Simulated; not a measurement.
## A computed optical spectrum

Method: PBE, independent particles, without spin-orbit coupling, line width 0.1 eV (Gaussian); metals get a typed carrier damping. The response is along the first axis of the cell.

```
E (eV)   Im ε
  0.00   0.00
  0.50   0.80
  1.00   2.27
  1.50   4.94
  2.00   9.93
  2.50  22.29
  3.00  38.32
  3.50  18.40
  4.00  12.56
  4.50   7.81
  5.00   5.07
  5.50   3.86
  6.00   2.88
  6.50   2.57
  7.00   3.23
  7.50   2.00
  8.00   2.65
  8.50   4.39
  9.00   2.60
  9.50   2.64
 10.00   2.43
```

Problem. All candidates were run at this level. Which one is shown?
A. Bi2Te2Pb2S3 (P-3m1)
B. AsPb (Pm-3m)
C. PbS (Pnma)
D. WS2 (P6_3/mmc)

Solution. C. PbS (Pnma): least direct gap 0.44 eV, ε∞ = 16.99 along the first axis, strongest peak along the first axis at 3.00 eV. The others: Bi2Te2Pb2S3 (P-3m1), least direct gap 0.38 eV, ε∞ = 20.90 along the first axis, strongest peak along the first axis at 2.39 eV; WS2 (P6_3/mmc), least direct gap 1.74 eV, ε∞ = 14.43 along the first axis, strongest peak along the first axis at 2.73 eV; AsPb (Pm-3m), a metal, with a Drude term, main peak of the conductivity above 1 eV at 3.01 eV.

Note: cells built here by substitution need not match a known phase.

Wall times in the study that this comes from, which may hold more runs than are used here (PBE, cutoff 420 eV), on shared hosts:

| run | formula | atoms | k-mesh | dense mesh | hardware | wall time |
| --- | --- | --- | --- | --- | --- | --- |
| SCF and bands | PbS | 8 | 3×5×4 | – | 4 threads of AMD EPYC 9R45 (Zen 5) | 3.1 s |
| SCF and optical response | PbS | 8 | 3×5×4 | 4×6×4 | 4 threads of AMD EPYC 9R45 (Zen 5) | 39 s |
| SCF and bands | Bi2Te2Pb2S3 | 9 | 6×6×2 | – | 4 threads of Intel Xeon 6975P-C (Granite Rapids) | 6.1 s |
| SCF and optical response | Bi2Te2Pb2S3 | 9 | 6×6×2 | 6×6×2 | 4 threads of Intel Xeon 6975P-C (Granite Rapids) | 87 s |
| SCF and bands | WS2 | 6 | 9×9×2 | – | 4 threads of Arm Neoverse V1 | 2.8 s |
| SCF and optical response | WS2 | 6 | 9×9×2 | 9×9×2 | 4 threads of Arm Neoverse V1 | 57 s |
| cell relaxation | AsPb | 2 | 7×7×7 | – | 2 threads of Arm Neoverse V2 | 4.7 s |
| SCF and bands | AsPb | 2 | 6×6×6 | – | 2 threads of Arm Neoverse V2 | 1.7 s |
| SCF and optical response | AsPb | 2 | 8×8×8 | 11×11×11 | 2 threads of Arm Neoverse V2 | 54 s |

[Logs are printed without paths, hosts, clocks, repeated set-up lines and the standing remarks that a program may print on its own settings, such as how far it seeks lower states.]
